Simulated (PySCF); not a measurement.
Gas-phase reaction: 2 WO3 + 3 H2O2 → 2 WO2(OH)2 + 2 HO2

Method: PySCF energies plus ideal-gas RRHO corrections (1 bar). † marks an energy on the PBE0/def2-TZVP geometry and frequencies. MP2 freezes the core. Open shells (unrestricted): HO2 (multiplicity 2); the rest are closed-shell singlets. W: scalar-relativistic def2 core potential, no spin-orbit coupling. MP2 isn't extrapolated to the basis-set limit.

ωB97X-V/def2-TZVP† gives ΔH°(298 K) = -811 kJ.

**Question.** What do MP2/def2-TZVPP†, MP2/def2-SVP†, PBE0/def2-SVP† give?

**Answer.** MP2/def2-TZVPP†: -648 kJ; MP2/def2-SVP†: -647 kJ; PBE0/def2-SVP†: -785 kJ. For scale, ΔH°(298 K) is -811 kJ at this level, -794 kJ at ωB97M-V/def2-TZVP†, and runs from -1018 to -430 kJ over the 18 levels computed.
